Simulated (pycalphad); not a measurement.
Computed with pycalphad from the COST 507 light-alloy database (1999), at 1 atm. The data set is of 1999 and partly superseded. Diffusion is slow at the low end, where real alloys seldom reach equilibrium.

How does the equilibrium phase assembly of Cu-2.94Ni (at.%) change on cooling from 1677 °C to 227 °C?


```csv
T (°C),phases above,phases below
1102.5,LIQUID,FCC_A1 + LIQUID
1096.3,FCC_A1 + LIQUID,FCC_A1
```
Changes were sought between steps of 25 K, so a narrower field can be missed.

FCC_A1 is fcc.
